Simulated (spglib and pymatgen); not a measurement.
Space group Pnma (No. 62); a = 17.552 Å, b = 3.905 Å, c = 3.949 Å, α = β = γ = 90.00°

| atom | site | symmetry | x | y | z |
|---|---|---|---|---|---|
| Tb | 4c | .m. | 0.3602 | 0.2500 | 0.2682 |
| As | 4c | .m. | 0.0020 | 0.7500 | 0.2920 |
| Se | 4c | .m. | 0.1873 | 0.2500 | 0.2658 |

Problem. Which lines does a powder of this crystal give with neutron radiation (λ = 1.5401 Å)?

Solution. Simulated powder pattern, neutron, λ = 1.5401 Å (kinematic, ideal powder, no thermal factors, coherent scattering alone; the 30 strongest lines at most, above 1 %, up to 2θ = 90°):

```json
[
 {"2θ (°)": "30.52", "d (Å)": "2.925", "I/Imax (%)": "45", "hkl": "(600)"},
 {"2θ (°)": "30.61", "d (Å)": "2.917", "I/Imax (%)": "11", "hkl": "(410)"},
 {"2θ (°)": "32.20", "d (Å)": "2.777", "I/Imax (%)": "25", "hkl": "(011)"},
 {"2θ (°)": "33.82", "d (Å)": "2.648", "I/Imax (%)": "100", "hkl": "(211)"},
 {"2θ (°)": "38.25", "d (Å)": "2.351", "I/Imax (%)": "34", "hkl": "(601)"},
 {"2θ (°)": "38.32", "d (Å)": "2.346", "I/Imax (%)": "79", "hkl": "(411)"},
 {"2θ (°)": "38.40", "d (Å)": "2.341", "I/Imax (%)": "29", "hkl": "(610)"},
 {"2θ (°)": "45.91", "d (Å)": "1.975", "I/Imax (%)": "35", "hkl": "(002)"},
 {"2θ (°)": "46.45", "d (Å)": "1.953", "I/Imax (%)": "38", "hkl": "(020)"},
 {"2θ (°)": "53.14", "d (Å)": "1.722", "I/Imax (%)": "20", "hkl": "(811)"},
 {"2θ (°)": "56.13", "d (Å)": "1.637", "I/Imax (%)": "26", "hkl": "(602)"},
 {"2θ (°)": "56.61", "d (Å)": "1.624", "I/Imax (%)": "30", "hkl": "(620)"},
 {"2θ (°)": "57.39", "d (Å)": "1.604", "I/Imax (%)": "9.7", "hkl": "(10 0 1)"},
 {"2θ (°)": "57.50", "d (Å)": "1.601", "I/Imax (%)": "14", "hkl": "(10 1 0)"},
 {"2θ (°)": "61.35", "d (Å)": "1.509", "I/Imax (%)": "25", "hkl": "(612)"},
 {"2θ (°)": "61.68", "d (Å)": "1.502", "I/Imax (%)": "31", "hkl": "(621)"},
 {"2θ (°)": "67.37", "d (Å)": "1.388", "I/Imax (%)": "38", "hkl": "(022)"},
 {"2θ (°)": "68.31", "d (Å)": "1.372", "I/Imax (%)": "21", "hkl": "(12 0 1)"},
 {"2θ (°)": "68.41", "d (Å)": "1.370", "I/Imax (%)": "16", "hkl": "(12 1 0)"},
 {"2θ (°)": "73.03", "d (Å)": "1.294", "I/Imax (%)": "14", "hkl": "(12 1 1)"},
 {"2θ (°)": "75.75", "d (Å)": "1.254", "I/Imax (%)": "35", "hkl": "(622)"},
 {"2θ (°)": "76.52", "d (Å)": "1.244", "I/Imax (%)": "17", "hkl": "(10 1 2)"},
 {"2θ (°)": "76.82", "d (Å)": "1.239", "I/Imax (%)": "13", "hkl": "(10 2 1)"},
 {"2θ (°)": "77.14", "d (Å)": "1.235", "I/Imax (%)": "19", "hkl": "(213)"},
 {"2θ (°)": "77.95", "d (Å)": "1.224", "I/Imax (%)": "26", "hkl": "(231)"},
 {"2θ (°)": "79.80", "d (Å)": "1.200", "I/Imax (%)": "9.8", "hkl": "(603)"},
 {"2θ (°)": "79.85", "d (Å)": "1.200", "I/Imax (%)": "18", "hkl": "(413)"},
 {"2θ (°)": "80.64", "d (Å)": "1.190", "I/Imax (%)": "25", "hkl": "(431)"},
 {"2θ (°)": "86.35", "d (Å)": "1.125", "I/Imax (%)": "24", "hkl": "(12 1 2)"},
 {"2θ (°)": "86.64", "d (Å)": "1.122", "I/Imax (%)": "32", "hkl": "(12 2 1)"}
]
```

Structure: Materials Project mp-1102476, relaxed with DFT. By spglib and pymatgen, symprec 0.01 Å.
